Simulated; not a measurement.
The pair A = FH2Sb (SMILES [F][SbH2]) (first 4 atoms), B = FH2Sb (SMILES [F][SbH2]); geometry from B3LYP-D3(BJ)/def2-TZVP.
(charge 0, multiplicity 1):
```xyz
8

F      1.00387    -0.02922     0.91281
Sb    -0.70697    -0.00928    -0.04773
H     -1.14835    -1.59500     0.44087
H      0.03981    -0.65678    -1.46812
F     -1.00280     0.12671     2.83313
Sb     0.67352    -0.23789     3.78548
H      0.79355    -1.85517     3.22148
H     -0.19364    -0.78974     5.17759
```

Cores are frozen in the correlated methods. Filled d and f shells under p-block atoms count as core. MP2 and its Hartree–Fock in def2-QZVPPD are density fitted.

Programs: an electronic-structure code. Each number belongs to the level named beside it. In def2 rows elements past Kr take small-core potentials, without spin–orbit coupling.

The counterpoise-corrected interaction energy is E(AB) − E(A in the pair's basis) − E(B in the pair's basis). Total energies (hartree):

```tsv
level	AB	A in the pair's basis	B in the pair's basis
HF/def2-TZVPPD	-679.8305038	-339.9114232	-339.9114212
MP2/def2-TZVPPD	-680.6114109	-340.3002908	-340.3002891
HF/def2-QZVPPD	-679.8445079	-339.9184819	-339.9184799
MP2/def2-QZVPPD	-680.6916978	-340.3401703	-340.3401687
MP2/def2-SVPD	-680.1875743	-340.0886504	-340.0886491
CCSD(T)/def2-SVPD	-680.2470241	-340.1183739	-340.1183729
```

Question: Work out the counterpoise-corrected interaction energy at the basis-set limit: extrapolate the MP2 correlation part as X⁻³, take Hartree–Fock from the larger set, and add the CCSD(T) − MP2 difference of def2-SVPD.

Answer: 
1. Differences (1 hartree = 627.509 kcal/mol): HF/def2-TZVPPD -4.806; MP2/def2-TZVPPD -6.797; HF/def2-QZVPPD -4.735; MP2/def2-QZVPPD -7.128; MP2/def2-SVPD -6.448; CCSD(T)/def2-SVPD -6.449.
2. Correlation parts, MP2 less HF: -1.990 in def2-TZVPPD (X = 3), -2.393 in def2-QZVPPD (X = 4).
3. Limit (4³·(-2.393) − 3³·(-1.990))/(4³ − 3³) = -2.686; with HF/def2-QZVPPD it gives -7.421.
4. CCSD(T) less MP2 in def2-SVPD: -0.002.
Result: -7.42 kcal/mol, against -6.80 at MP2/def2-TZVPPD. It is an estimate of this method's limit, not of the exact value.
